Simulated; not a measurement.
A run for the program: R-CCSD(T)/def2-SVPD on CH4S (SMILES CS) with ghost functions, monomers drawn apart or pushed together.

Input for the program:
```yaml
crystal:
  periodic: [false, false, false]
  atoms:
    - {symbol: C, position_ang: [-1.04045494, -0.52455030, 4.13498444]}
    - {symbol: S, position_ang: [0.43998650, 0.52129526, 3.95072777]}
    - {symbol: H, position_ang: [-0.95745686, -1.17514004, 5.00280587]}
    - {symbol: H, position_ang: [-1.87636359, 0.15688530, 4.28379876]}
    - {symbol: H, position_ang: [-1.21733974, -1.11004302, 3.23495955]}
    - {symbol: H, position_ang: [1.32059776, -0.47279005, 3.75290583]}
basis:
  gaussian:
    orbitals: def2-SVPD
    ghost_atoms:
      - {symbol: As, position_ang: [-0.13148518, -0.15400276, -0.13367455]}
      - {symbol: H, position_ang: [-1.11561186, 0.95844031, 0.20072806]}
      - {symbol: H, position_ang: [-0.43260180, -0.05964993, -1.63022545]}
      - {symbol: H, position_ang: [1.03393910, 0.81885468, -0.24129428]}
magnetization: {spin_polarized: false}
correlation: {method: ccsd_t, electrons: outside_noble_gas}
scf: {lower_state_search: off}
```

Output:

```
Functional definition: HF
[...]
these checks for a lower state are left out or cut short: stability, starts, cluster_reference, orbital_swaps, neighbouring_geometries, increment
integrals: 0.30 GiB planned
1223 factors; integrals over basis functions are off by at most 1.1e-3 eV
mean field: 0.30 GiB planned
mean field evaluation 1: about -11906.1420 eV, gradient 1.6e1 eV
mean field evaluation 2: about -11906.1437 eV, gradient 1.6e1 eV
mean field evaluation 4: about -11907.0228 eV, gradient 1.8e0 eV
mean field evaluation 8: about -11907.0367 eV, gradient 6.7e-5 eV
mean field -11907.03667297 eV, -437.5755268522 hartree, gradient 2.1e-6 eV, S^2 0.000000; 0 other end points of the search recorded, 0 dependent functions left out
6 core orbitals not correlated
reference -11907.03667297 eV, -437.5755268522 hartree; 7, 7 occupied and 128, 128 virtual orbitals, 1223 factors
second order -8.20257961 eV of doubles, -0.00000000 eV of singles
coupled cluster: 0.84 GiB planned
cycle   1  -8.87073104 eV  change   -6.7e-1 eV  update   6.2e-2
cycle   2  -9.12738930 eV  change   -2.6e-1 eV  update   1.9e-2
cycle   3  -9.15378250 eV  change   -2.6e-2 eV  update   5.6e-3
cycle   4  -9.15384715 eV  change   -6.5e-5 eV  update   1.5e-3
cycle   5  -9.15362591 eV  change    2.2e-4 eV  update   4.0e-4
cycle   6  -9.15359270 eV  change    3.3e-5 eV  update   1.4e-4
cycle   7  -9.15360384 eV  change   -1.1e-5 eV  update   4.7e-5
cycle   8  -9.15360802 eV  change   -4.2e-6 eV  update   1.8e-5
cycle   9  -9.15360446 eV  change    3.6e-6 eV  update   6.4e-6
perturbative correction -0.28488936 eV, -0.0104694907 hartree
Total energy: -11916.47516678 eV, -437.9223851022 hartree
Checks for a lower state left out: stability, starts, cluster_reference, orbital_swaps, neighbouring_geometries, increment
```

The calculation finished and met its thresholds.

Cost: around 9 core-seconds (rough).
